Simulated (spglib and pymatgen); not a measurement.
A powder of Cl2 is tetragonal.

Simulated powder pattern, Cu Kα, λ = 1.54184 Å (kinematic, ideal powder, no thermal factors, no anomalous dispersion; the 18 strongest lines at most, above 1 %, up to 2θ = 90°):

```
2θ (°)  I/Imax (%)
------  ----------
11.57          100
15.36           50
25.41           58
26.05           21
27.44          6.5
28.00           26
32.13          5.4
33.13           18
35.72          4.3
36.71          4.1
38.75          4.5
41.12          5.0
42.86          4.6
49.33          4.5
53.79          5.8
54.68          4.7
55.78          4.8
57.78          6.7
```

Question: Assign Miller indices and find the cell.

Answer: Centring P, a = 10.8155 Å, b = 10.8155 Å, c = 8.7799 Å, α = 90.00°, β = 90.00°, γ = 90.00°. Lines: 11.57° (110), 15.36° (111), 25.41° (221), 26.05° (310), 27.44° (212), 28.00° (311), 32.13° (302), 33.13° (400), 35.72° (411), 36.71° (331), 38.75° (223), 41.12° (004), 42.86° (114), 49.33° (314), 53.79° (404), 54.68° (621), 55.78° (612), 57.78° (225). The structure behind the pattern has space group P4₂/ncm, origin choice 1 (No. 138); the lines alone need not fix it.

The structure is the DFT-relaxed one (GGA, GGA+U or r2SCAN) of Materials Project entry mp-570778. Analysis: spglib and pymatgen, 0.01 Å.
